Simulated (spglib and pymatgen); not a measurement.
Total pair distribution g(r) of the ideal crystal, all pairs weighted alike, broadened by a Gaussian of σ = 0.08 Å:

(r (Å), g(r)): (1.9, 0.00); (2.0, 0.02); (2.1, 0.45); (2.2, 2.22); (2.3, 2.77); (2.4, 1.48); (2.5, 1.06); (2.6, 0.33); (2.7, 0.08); (2.8, 0.52); (2.9, 1.87); (3.0, 3.11); (3.1, 2.36); (3.2, 1.01); (3.3, 0.63); (3.4, 1.07); (3.5, 0.75); (3.6, 0.53); (3.7, 0.85); (3.8, 0.96); (3.9, 1.08); (4.0, 0.84); (4.1, 0.62); (4.2, 1.18); (4.3, 0.98); (4.4, 0.35); (4.5, 0.81); (4.6, 1.25); (4.7, 0.72); (4.8, 0.47); (4.9, 1.04); (5.0, 1.51); (5.1, 1.34); (5.2, 0.97); (5.3, 1.30); (5.4, 1.47); (5.5, 0.95); (5.6, 0.55); (5.7, 0.62); (5.8, 1.07); (5.9, 0.87); (6.0, 1.05)

Q: To which candidate does the pair distribution belong?
A) Tb2FeSi2, C2/m (No. 12), a = 10.5974 Å, b = 4.1486 Å, c = 10.0240 Å, α = γ = 90.00°, β = 119.57°
B) TbCoSi3, I4mm (No. 107), a = b = 4.0398 Å, c = 9.4910 Å, α = β = γ = 90.00°
C) TbFeSi2, P2₁/m (No. 11), a = 4.2537 Å, b = 3.9590 Å, c = 7.9162 Å, α = γ = 90.00°, β = 103.69°
D) Tb(SiRh)2, I4/mmm (No. 139), a = b = 4.0437 Å, c = 9.9609 Å, α = β = γ = 90.00°

A: C, TbFeSi2, P2₁/m (No. 11), a = 4.2537 Å, b = 3.9590 Å, c = 7.9162 Å, α = γ = 90.00°, β = 103.69°

Other candidates: Tb2FeSi2, DFT-relaxed, Materials Project mp-31094; TbCoSi3, DFT-relaxed, Materials Project mp-1069044; Tb(SiRh)2, DFT-relaxed, Materials Project mp-3097.

The structure is the DFT-relaxed one (GGA, GGA+U or r2SCAN) of Materials Project entry mp-1207018. Analysis: spglib and pymatgen, 0.01 Å.
